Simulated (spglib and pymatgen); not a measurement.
```yaml
crystal:
  lattice:
    - [3.74980, 0.00000, 0.00000]
    - [0.00000, 25.92636, 0.00000]
    - [0.00000, 0.00000, 7.66289]
  atoms:
    - { symbol: Hf, position: [0.50000, 0.43360, 0.25910] }
    - { symbol: Hf, position: [0.50000, 0.56640, 0.25910] }
    - { symbol: Hf, position: [0.00000, 0.06640, 0.74090] }
    - { symbol: Hf, position: [0.00000, 0.93360, 0.74090] }
    - { symbol: Hf, position: [0.50000, 0.50000, 0.92640] }
    - { symbol: Hf, position: [0.00000, 0.00000, 0.07360] }
    - { symbol: Hf, position: [0.00000, 0.80190, 0.94240] }
    - { symbol: Hf, position: [0.00000, 0.19810, 0.94240] }
    - { symbol: Hf, position: [0.50000, 0.69810, 0.05760] }
    - { symbol: Hf, position: [0.50000, 0.30190, 0.05760] }
    - { symbol: Hf, position: [0.50000, 0.90150, 0.05930] }
    - { symbol: Hf, position: [0.50000, 0.09850, 0.05930] }
    - { symbol: Hf, position: [0.00000, 0.59850, 0.94070] }
    - { symbol: Hf, position: [0.00000, 0.40150, 0.94070] }
    - { symbol: Hf, position: [0.00000, 0.50000, 0.54520] }
    - { symbol: Hf, position: [0.50000, 0.00000, 0.45480] }
    - { symbol: Fe, position: [0.00000, 0.50000, 0.20260] }
    - { symbol: Fe, position: [0.50000, 0.00000, 0.79740] }
    - { symbol: Te, position: [0.00000, 0.34460, 0.29540] }
    - { symbol: Te, position: [0.00000, 0.65540, 0.29540] }
    - { symbol: Te, position: [0.50000, 0.15540, 0.70460] }
    - { symbol: Te, position: [0.50000, 0.84460, 0.70460] }
    - { symbol: Te, position: [0.00000, 0.08150, 0.35250] }
    - { symbol: Te, position: [0.00000, 0.91850, 0.35250] }
    - { symbol: Te, position: [0.50000, 0.41850, 0.64750] }
    - { symbol: Te, position: [0.50000, 0.58150, 0.64750] }
    - { symbol: Te, position: [0.50000, 0.20240, 0.22060] }
    - { symbol: Te, position: [0.50000, 0.79760, 0.22060] }
    - { symbol: Te, position: [0.00000, 0.29760, 0.77940] }
    - { symbol: Te, position: [0.00000, 0.70240, 0.77940] }
```

**Question.** Convert this structure to an XYZ file.

**Answer.** 
```xyz
30
Lattice="3.7498 0.0000 0.0000 0.0000 25.9264 0.0000 0.0000 0.0000 7.6629" Properties=species:S:1:pos:R:3 pbc="T T T"
Hf     1.8749    11.2417     1.9855
Hf     1.8749    14.6847     1.9855
Hf     0.0000     1.7215     5.6774
Hf     0.0000    24.2048     5.6774
Hf     1.8749    12.9632     7.0989
Hf     0.0000     0.0000     0.5640
Hf     0.0000    20.7903     7.2215
Hf     0.0000     5.1360     7.2215
Hf     1.8749    18.0992     0.4414
Hf     1.8749     7.8272     0.4414
Hf     1.8749    23.3726     0.4544
Hf     1.8749     2.5537     0.4544
Hf     0.0000    15.5169     7.2085
Hf     0.0000    10.4094     7.2085
Hf     0.0000    12.9632     4.1778
Hf     1.8749     0.0000     3.4851
Fe     0.0000    12.9632     1.5525
Fe     1.8749     0.0000     6.1104
Te     0.0000     8.9342     2.2636
Te     0.0000    16.9921     2.2636
Te     1.8749     4.0290     5.3993
Te     1.8749    21.8974     5.3993
Te     0.0000     2.1130     2.7012
Te     0.0000    23.8134     2.7012
Te     1.8749    10.8502     4.9617
Te     1.8749    15.0762     4.9617
Te     1.8749     5.2475     1.6904
Te     1.8749    20.6789     1.6904
Te     0.0000     7.7157     5.9725
Te     0.0000    18.2107     5.9725
```

Structure: Materials Project mp-623814, relaxed with DFT. Analysis: spglib and pymatgen, 0.01 Å.
